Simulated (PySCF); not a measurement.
Breaking a bond: NaH, singlet.

Levels of theory: RMP2 = MP2 on RHF/cc-pVDZ, 1 core orbital frozen (PySCF 2.14.0); UCCSD(T) = CCSD(T) on UHF/cc-pVDZ, 1 core orbital frozen run with PySCF.

Energies relative to the lowest point of each curve near equilibrium, in kcal/mol:

| R / Å | RMP2 |
|---|---|
| 1.51 | 13.6 |
| 1.68 | 3.7 |
| 1.85 | 0.2 |
| 1.89 | 0.0 |
| 1.96 | 0.1 |
| 2.21 | 3.5 |
| 2.32 | 6.1 |
| 2.54 | 12.0 |
| 3.43 | 37.0 |
| 4.64 | 59.1 |
| 5.74 | 65.1 |
| 6.62 | 61.5 |

Q: What does UCCSD(T) give at the same points?

A: 1.51: 13.5; 1.68: 3.7; 1.85: 0.2; 1.89: 0.0; 1.96: 0.0; 2.21: 3.1; 2.32: 5.3; 2.54: 10.5; 3.43: 29.7; 4.64: 38.3; 5.74: 39.2; 6.62: 39.3 (kcal/mol).

The restricted form behind RMP2 keeps the bonding electrons paired and can't separate into open-shell fragments. The T1 diagnostic of CCSD on the restricted reference of RMP2 exceeds 0.045 at 3.13 to 7.64 Å. The unrestricted determinant behind UCCSD(T) is spin-contaminated at 2.32 to 7.64 Å (<S²> up to 1.0, against 0.00 for a pure singlet).
